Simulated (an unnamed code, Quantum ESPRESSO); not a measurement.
# Mode couplings of HfCd in the Bh ordering in a second program, part 2 of 6

Each step names its level of theory.

So far. Step 2 (Tight relaxation): The largest force is now zero by symmetry and the largest stress component 2.2e-4 GPa. Step 3 (Ground state with pw.x): With these potentials, mesh and smearing the cell is at 0.16 GPa. The relaxed cell has a = 3.059, c = 5.333 Å (conventional setting).

The structure was built from a prototype and need not be the compound's stable phase.

### 4. Phonons and couplings with ph.x: Fermi–Dirac smearing of 0.1 eV

Level of this step: DFT PBE, scalar-relativistic, plane waves, GBRV ultrasoft pseudopotentials (Quantum ESPRESSO).

ph.x gives each mode's frequency and linewidth; λ of a mode follows from Gaussian double-delta sums over the k mesh, here at four widths.

ph.in reads:

```
phonons and couplings
&INPUTPH
  prefix          = 'x'
  outdir          = './tmp'
  tr2_ph          = 1.0d-15
  fildyn          = 'x.dyn'
  fildvscf        = 'dvscf'
  ldisp           = .true.
  nq1             = 2
  nq2             = 2
  nq3             = 2
  electron_phonon = 'simple'
  el_ph_ngauss    = 0
  el_ph_sigma     = 0.00734986
  el_ph_nsigma    = 4
  alpha_mix(1)    = 0.5
  amass(1)        = 112.414
  amass(2)        = 178.49
/
```

Launch:

```sh
$ OMP_NUM_THREADS=1 mpirun -n 4 ph.x -nk 4 -in ph.in > ph.x.log
```

Output:

```text
[banner, memory and clock lines left out]
Program PHONON v.7.5

     ./tmp/x.save/

     IMPORTANT: XC functional enforced from input :
     Exchange-correlation= PBE
                           (   1   4   3   4   0   0   0)
     Any further DFT definition will be discarded
     Please, verify this is what you really want

     G-vector sticks info

     negative rho (up, down):  1.338E-01 0.000E+00
     Reading collected, re-writing distributed wavefunctions in ./tmp/

     Dynamical matrices for ( 2, 2, 2)  uniform grid of q-points
     (   4 q-points):
       N         xq(1)         xq(2)         xq(3)
       1   0.000000000   0.000000000   0.000000000
       2   0.000000000   0.000000000  -0.286759402
       3   0.000000000  -0.577350269   0.000000000
       4   0.000000000  -0.577350269  -0.286759402

     Number and degeneracy of irreps per q-point
       N         xq(1)         xq(2)         xq(3)   N irreps
       1   0.000000000   0.000000000   0.000000000       4
        2   2   1   1
       2   0.000000000   0.000000000  -0.286759402       4
        1   1   2   2
       3   0.000000000  -0.577350269   0.000000000       6
     No degeneracy
       4   0.000000000  -0.577350269  -0.286759402       6
     No degeneracy

     Saving dvscf to file. Distribute only q points, not irreducible representations.

     Calculation of q =    0.0000000   0.0000000   0.0000000

     phonons and couplings

     bravais-lattice index     =            4
     lattice parameter (alat)  =       5.7802  a.u.
     unit-cell volume          =     291.6148 (a.u.)^3
     number of atoms/cell      =            2
     number of atomic types    =            2
     kinetic-energy cut-off    =      45.0000  Ry
     charge density cut-off    =     360.0000  Ry
     convergence threshold     =      1.0E-15
     beta                      =       0.5000
     number of iterations used =            4
     Exchange-correlation= PBE
                           (   1   4   3   4   0   0   0)

     celldm(1)=    5.78019  celldm(2)=    0.00000  celldm(3)=    1.74362
     celldm(4)=    0.00000  celldm(5)=    0.00000  celldm(6)=    0.00000

     crystal axes: (cart. coord. in units of alat)
               a(1) = (  1.0000  0.0000  0.0000 )
               a(2) = ( -0.5000  0.8660  0.0000 )
               a(3) = (  0.0000  0.0000  1.7436 )

     reciprocal axes: (cart. coord. in units 2 pi/alat)
               b(1) = (  1.0000  0.5774 -0.0000 )
               b(2) = (  0.0000  1.1547  0.0000 )
               b(3) = (  0.0000 -0.0000  0.5735 )

     Atoms inside the unit cell:

     Cartesian axes

     site n.  atom      mass           positions (alat units)
        1  Cd    112.4140   tau(    1) = (   -0.00000    0.57735    0.43591  )
        2  Hf    178.4900   tau(    2) = (    0.50000    0.28868    1.30772  )

     Computing dynamical matrix for
                    q = (   0.0000000   0.0000000   0.0000000 )

     13 Sym.Ops. (with q -> -q+G )

     G cutoff =  304.6682  (  33667 G-vectors)     FFT grid: ( 36, 36, 64)
     G cutoff =  152.3341  (  11899 G-vectors)  smooth grid: ( 25, 25, 48)

     number of k points=    30  Fermi-Dirac smearing, width (Ry)=  0.0073

     PseudoPot. # 1 for Cd read from file:
     ./pseudo/Cd.upf
     Pseudo is Ultrasoft + core correction, Zval = 12.0
     Using radial grid of  889 points,  6 beta functions with:
                l(1) =   0
                l(2) =   0
                l(3) =   1
                l(4) =   1
                l(5) =   2
                l(6) =   2
     Q(r) pseudized with  6 coefficients,  rinner =    1.000   1.000   1.000
                                                       1.000   1.000

     PseudoPot. # 2 for Hf read from file:
     ./pseudo/Hf.upf
     Pseudo is Ultrasoft + core correction, Zval = 12.0
     Using radial grid of  921 points,  8 beta functions with:
                l(1) =   0
                l(2) =   0
                l(3) =   0
                l(4) =   1
                l(5) =   1
                l(6) =   2
                l(7) =   2
                l(8) =   3
     Q(r) pseudized with  6 coefficients,  rinner =    1.200   1.200   1.200
                                                       1.200   1.200   1.200
                                                       1.200

     Mode symmetry, D_3h (-62m) point group:

     Atomic displacements:
     There are    4 irreducible representations

     Representation     1      2 modes -  To be done

     Representation     2      2 modes -  To be done

     Representation     3      1 modes -  To be done

     Representation     4      1 modes -  To be done

     Alpha used in Ewald sum =   2.8000

     negative rho (up, down):  1.338E-01 0.000E+00

     Representation #   1 modes #   1   2

     Self-consistent Calculation

     Pert. #  1: Fermi energy shift (Ry) =     2.7105E-20    -7.8366E-39
     Pert. #  2: Fermi energy shift (Ry) =    -9.0350E-21    -3.1347E-38

      thresh= 1.000E-02 alpha_mix =  0.500 |ddv_scf|^2 =  6.934E-07

     Pert. #  1: Fermi energy shift (Ry) =    -7.2280E-20     0.0000E+00
     Pert. #  2: Fermi energy shift (Ry) =     9.7126E-20    -3.9183E-39

      thresh= 8.327E-05 alpha_mix =  0.500 |ddv_scf|^2 =  5.585E-08

     Pert. #  1: Fermi energy shift (Ry) =     9.4868E-20    -2.4489E-40
     Pert. #  2: Fermi energy shift (Ry) =     1.4682E-19    -9.7958E-40

      thresh= 2.363E-05 alpha_mix =  0.500 |ddv_scf|^2 =  2.693E-09

     Pert. #  1: Fermi energy shift (Ry) =     7.7249E-19    -7.6530E-42
     Pert. #  2: Fermi energy shift (Ry) =     1.2875E-19    -3.0612E-41

      thresh= 5.189E-06 alpha_mix =  0.500 |ddv_scf|^2 =  1.241E-11

     Pert. #  1: Fermi energy shift (Ry) =     5.0596E-19    -1.9132E-42
     Pert. #  2: Fermi energy shift (Ry) =     1.5134E-19    -7.6530E-42

      thresh= 3.523E-07 alpha_mix =  0.500 |ddv_scf|^2 =  9.985E-13

     Pert. #  1: Fermi energy shift (Ry) =    -3.6140E-20    -4.7831E-43
     Pert. #  2: Fermi energy shift (Ry) =     2.1910E-19    -1.9132E-42

      thresh= 9.992E-08 alpha_mix =  0.500 |ddv_scf|^2 =  9.507E-15

     Pert. #  1: Fermi energy shift (Ry) =    -4.9693E-19    -4.7831E-43
     Pert. #  2: Fermi energy shift (Ry) =     2.4620E-19    -1.9132E-42

      thresh= 9.751E-09 alpha_mix =  0.500 |ddv_scf|^2 =  1.401E-15

     Pert. #  1: Fermi energy shift (Ry) =     1.2649E-19    -4.7831E-43
     Pert. #  2: Fermi energy shift (Ry) =     3.5237E-19    -1.9132E-42

      thresh= 3.743E-09 alpha_mix =  0.500 |ddv_scf|^2 =  1.558E-17

     End of self-consistent calculation

     Convergence has been achieved

     Representation #   2 modes #   3   4

     Self-consistent Calculation

[...]
1.200

     atomic species   valence    mass     pseudopotential
     Cd               12.00   112.41400     Cd( 1.00)
     Hf               12.00   178.49000     Hf( 1.00)

     12 Sym. Ops. (no inversion) found

   Cartesian axes

     site n.     atom                  positions (alat units)
         1        Cd     tau(   1) = (  -0.0000000   0.5773503   0.4359055  )
         2        Hf     tau(   2) = (   0.5000000   0.2886751   1.3077165  )

     number of k points=   126  Fermi-Dirac smearing, width (Ry)=  0.0073

     Number of k-points >= 100: set verbosity='high' to print them.

     Dense  grid:    33667 G-vectors     FFT dimensions: (  36,  36,  64)

     Smooth grid:    11899 G-vectors     FFT dimensions: (  25,  25,  48)

     The potential is recalculated from file :
     ./tmp/_ph0/x.q_4/x.save/charge-density

     negative rho (up, down):  1.338E-01 0.000E+00
     Starting wfcs are   22 atomic wfcs

     Band Structure Calculation
     Davidson diagonalization with overlap

     ethr =  4.17E-11,  avg # of iterations = 14.3

     End of band structure calculation

     Number of k-points >= 100: set verbosity='high' to print the bands.

     the Fermi energy is    13.3275 ev

     Writing config to output data dir ./tmp/_ph0/x.q_4/x.save/ :
     XML data file

     phonons and couplings

     bravais-lattice index     =            4
     lattice parameter (alat)  =       5.7802  a.u.
     unit-cell volume          =     291.6148 (a.u.)^3
     number of atoms/cell      =            2
     number of atomic types    =            2
     kinetic-energy cut-off    =      45.0000  Ry
     charge density cut-off    =     360.0000  Ry
     convergence threshold     =      1.0E-15
     beta                      =       0.5000
     number of iterations used =            4
     Exchange-correlation= PBE
                           (   1   4   3   4   0   0   0)

     celldm(1)=    5.78019  celldm(2)=    0.00000  celldm(3)=    1.74362
     celldm(4)=    0.00000  celldm(5)=    0.00000  celldm(6)=    0.00000

     crystal axes: (cart. coord. in units of alat)
               a(1) = (  1.0000  0.0000  0.0000 )
               a(2) = ( -0.5000  0.8660  0.0000 )
               a(3) = (  0.0000  0.0000  1.7436 )

     reciprocal axes: (cart. coord. in units 2 pi/alat)
               b(1) = (  1.0000  0.5774 -0.0000 )
               b(2) = (  0.0000  1.1547  0.0000 )
               b(3) = (  0.0000 -0.0000  0.5735 )

     Atoms inside the unit cell:

     Cartesian axes

     site n.  atom      mass           positions (alat units)
        1  Cd    112.4140   tau(    1) = (   -0.00000    0.57735    0.43591  )
        2  Hf    178.4900   tau(    2) = (    0.50000    0.28868    1.30772  )

     Computing dynamical matrix for
                    q = (   0.0000000  -0.5773503  -0.2867594 )

      5 Sym.Ops. (with q -> -q+G )

     G cutoff =  304.6682  (  33667 G-vectors)     FFT grid: ( 36, 36, 64)
     G cutoff =  152.3341  (  11899 G-vectors)  smooth grid: ( 25, 25, 48)

     number of k points=   126  Fermi-Dirac smearing, width (Ry)=  0.0073

     PseudoPot. # 1 for Cd read from file:
     ./pseudo/Cd.upf
     Pseudo is Ultrasoft + core correction, Zval = 12.0
     Using radial grid of  889 points,  6 beta functions with:
[...]
Q(r) pseudized with  6 coefficients,  rinner =    1.000   1.000   1.000
                                                       1.000   1.000

     PseudoPot. # 2 for Hf read from file:
     ./pseudo/Hf.upf
     Pseudo is Ultrasoft + core correction, Zval = 12.0
     Using radial grid of  921 points,  8 beta functions with:
                l(1) =   0
                l(2) =   0
                l(3) =   0
                l(4) =   1
                l(5) =   1
                l(6) =   2
                l(7) =   2
                l(8) =   3
     Q(r) pseudized with  6 coefficients,  rinner =    1.200   1.200   1.200
                                                       1.200   1.200   1.200
                                                       1.200

     Atomic displacements:
     There are    6 irreducible representations

     Representation     1      1 modes -  To be done

     Representation     2      1 modes -  To be done

     Representation     3      1 modes -  To be done

     Representation     4      1 modes -  To be done

     Representation     5      1 modes -  To be done

     Representation     6      1 modes -  To be done

     Alpha used in Ewald sum =   2.8000

     negative rho (up, down):  1.338E-01 0.000E+00

     Representation #   1 mode #   1

     Self-consistent Calculation

[...]
End of self-consistent calculation

     Convergence has been achieved

     Representation #   2 mode #   2

     Self-consistent Calculation

[...]
End of self-consistent calculation

     Convergence has been achieved

     Representation #   3 mode #   3

     Self-consistent Calculation

[...]
End of self-consistent calculation

     Convergence has been achieved

     Representation #   4 mode #   4

     Self-consistent Calculation

[...]
End of self-consistent calculation

     Convergence has been achieved

     Representation #   5 mode #   5

     Self-consistent Calculation

[...]
End of self-consistent calculation

     Convergence has been achieved

     Representation #   6 mode #   6

     Self-consistent Calculation

[...]
thresh= 1.943E-04 alpha_mix =  0.500 |ddv_scf|^2 =  6.748E-08

      thresh= 2.598E-05 alpha_mix =  0.500 |ddv_scf|^2 =  2.749E-09

      thresh= 5.243E-06 alpha_mix =  0.500 |ddv_scf|^2 =  5.460E-11

      thresh= 7.389E-07 alpha_mix =  0.500 |ddv_scf|^2 =  1.487E-12

      thresh= 1.219E-07 alpha_mix =  0.500 |ddv_scf|^2 =  1.851E-13

      thresh= 4.303E-08 alpha_mix =  0.500 |ddv_scf|^2 =  1.896E-14

      thresh= 1.377E-08 alpha_mix =  0.500 |ddv_scf|^2 =  2.088E-15

      thresh= 4.569E-09 alpha_mix =  0.500 |ddv_scf|^2 =  1.670E-16

     End of self-consistent calculation

     Convergence has been achieved

     Number of q in the star =    3
     List of q in the star:
          1   0.000000000  -0.577350269  -0.286759402
          2   0.500000000   0.288675135   0.286759402
          3  -0.500000000   0.288675135   0.286759402

     Diagonalizing the dynamical matrix

     q = (    0.000000000  -0.577350269  -0.286759402 )

 **************************************************************************
     freq (    1) =       2.264795 [THz] =      75.545434 [cm-1]
     freq (    2) =       2.400608 [THz] =      80.075664 [cm-1]
     freq (    3) =       2.669548 [THz] =      89.046536 [cm-1]
     freq (    4) =       2.961363 [THz] =      98.780433 [cm-1]
     freq (    5) =       3.336578 [THz] =     111.296271 [cm-1]
     freq (    6) =       4.308879 [THz] =     143.728747 [cm-1]
 **************************************************************************

     Gaussian Broadening:   0.007 Ry, ngauss=   0
     DOS =  4.533449 states/spin/Ry/Unit Cell at Ef= 13.334979 eV
     double delta at Ef = 68.329751
[...]
Gaussian Broadening:   0.015 Ry, ngauss=   0
     DOS =  6.801331 states/spin/Ry/Unit Cell at Ef= 13.328862 eV
     double delta at Ef =142.674766
[...]
Gaussian Broadening:   0.022 Ry, ngauss=   0
     DOS =  8.992193 states/spin/Ry/Unit Cell at Ef= 13.326398 eV
     double delta at Ef =186.405237
[...]
lambda(    5)=  0.0808   gamma=    7.72 GHz
     lambda(    6)=  0.0390   gamma=    6.22 GHz

     Gaussian Broadening:   0.029 Ry, ngauss=   0
     DOS = 10.535418 states/spin/Ry/Unit Cell at Ef= 13.323696 eV
     double delta at Ef =234.979144
     lambda(    1)=  0.0359   gamma=    1.85 GHz
     lambda(    2)=  0.3000   gamma=   17.40 GHz
     lambda(    3)=  0.1115   gamma=    7.99 GHz
     lambda(    4)=  0.2328   gamma=   20.54 GHz
     lambda(    5)=  0.1262   gamma=   14.13 GHz
     lambda(    6)=  0.0408   gamma=    7.62 GHz
```

This step gave:

```yaml
highest_frequency_solved_or_plainly_interpolated: 144.7 cm⁻¹
omega_log_against_width: 11.52, 11.07, 11.05, 11.12 meV, at widths 0.1 to 0.4 eV
```

As ph.x prints them, no sum rule imposed; at the zone centre the sum is no linewidth. Double-delta sums:

| q1 | q2 | q3 | star | mode | omega (meV) | lambda_q, sigma 0.1 eV | lambda_q, sigma 0.2 eV | lambda_q, sigma 0.3 eV | lambda_q, sigma 0.4 eV | half width at sigma 0.2 (meV) |
| --- | --- | --- | --- | --- | --- | --- | --- | --- | --- | --- |
| 0 | 0 | 0 | 1 | 1 | 0.1287 | 0 | 0 | 0 | 0 | 0 |
| 0 | 0 | 0 | 1 | 2 | 0.5942 | 0 | 0 | 0 | 0 | 4.14e-5 |
| 0 | 0 | 0 | 1 | 3 | 0.5942 | 0 | 0 | 0 | 0 | 4.14e-5 |
| 0 | 0 | 0 | 1 | 4 | 8.62 | 0.1528 | 0.0626 | 0.0422 | 0.0349 | 0.00732 |
| 0 | 0 | 0 | 1 | 5 | 8.62 | 0.1528 | 0.0626 | 0.0422 | 0.0349 | 0.00732 |
| 0 | 0 | 0 | 1 | 6 | 17.94 | 0 | 3.00e-4 | 0.0013 | 0.003 | 1.65e-4 |
| 0 | 0 | -0.5 | 1 | 1 | 5.283 | 2.00e-4 | 0.0411 | 0.08 | 0.0908 | 0.00182 |
| 0 | 0 | -0.5 | 1 | 2 | 5.283 | 2.00e-4 | 0.0411 | 0.08 | 0.0908 | 0.00182 |
| 0 | 0 | -0.5 | 1 | 3 | 6.272 | 0.0422 | 0.0825 | 0.0655 | 0.0518 | 0.005087 |
| 0 | 0 | -0.5 | 1 | 4 | 6.272 | 0.0422 | 0.0825 | 0.0655 | 0.0518 | 0.005087 |
| 0 | 0 | -0.5 | 1 | 5 | 11.97 | 0.0024 | 0.0301 | 0.0342 | 0.0283 | 0.006782 |
| 0 | 0 | -0.5 | 1 | 6 | 14.02 | 0.0203 | 0.0295 | 0.0214 | 0.0185 | 0.009098 |
| 0 | -0.5 | 0 | 3 | 1 | 8.825 | 0.0092 | 0.0467 | 0.0527 | 0.0562 | 0.005707 |
| 0 | -0.5 | 0 | 3 | 2 | 9.986 | 0.0013 | 0.0294 | 0.0525 | 0.0791 | 0.004591 |
| 0 | -0.5 | 0 | 3 | 3 | 11.49 | 0.0702 | 0.2346 | 0.2978 | 0.3842 | 0.04864 |
| 0 | -0.5 | 0 | 3 | 4 | 12.88 | 0.0015 | 0.0244 | 0.086 | 0.1324 | 0.006369 |
| 0 | -0.5 | 0 | 3 | 5 | 14.64 | 1.00e-4 | 0.0051 | 0.0234 | 0.0436 | 0.001696 |
| 0 | -0.5 | 0 | 3 | 6 | 17.09 | 0.0054 | 0.021 | 0.0271 | 0.0282 | 0.009636 |
| 0 | -0.5 | -0.5 | 3 | 1 | 9.366 | 3.00e-4 | 0.0307 | 0.0399 | 0.0359 | 0.004218 |
| 0 | -0.5 | -0.5 | 3 | 2 | 9.928 | 0.0036 | 0.0479 | 0.179 | 0.3 | 0.007403 |
| 0 | -0.5 | -0.5 | 3 | 3 | 11.04 | 4.00e-4 | 0.0096 | 0.0559 | 0.1115 | 0.001861 |
| 0 | -0.5 | -0.5 | 3 | 4 | 12.25 | 0.2076 | 0.2862 | 0.2412 | 0.2328 | 0.06741 |
| 0 | -0.5 | -0.5 | 3 | 5 | 13.8 | 0.0223 | 0.0403 | 0.0808 | 0.1262 | 0.01203 |
| 0 | -0.5 | -0.5 | 3 | 6 | 17.82 | 5.00e-4 | 0.0249 | 0.039 | 0.0408 | 0.01241 |

Mean over the q mesh without its centre; few wavevectors enter, so none of the widths can be taken as converged. Table of coupling constant λ, lambda by Gaussian width:

| Gaussian width (eV) | coupling constant λ, lambda |
| --- | --- |
| 0.100 | 0.153 |
| 0.200 | 0.387 |
| 0.300 | 0.553 |
| 0.400 | 0.721 |

λ runs from 0.153 at 0.1 eV to 0.721 at 0.4 eV.

(Part 2 of 6 ends here.)

[Logs are printed without paths, hosts, clocks, repeated set-up lines and the standing remarks that a program may print on its own settings, such as how far it seeks lower states.]

[Hosts, paths, dates, database ids (printed as entryN), source tags and the programs' standing remarks are cut or masked in the printed files.]
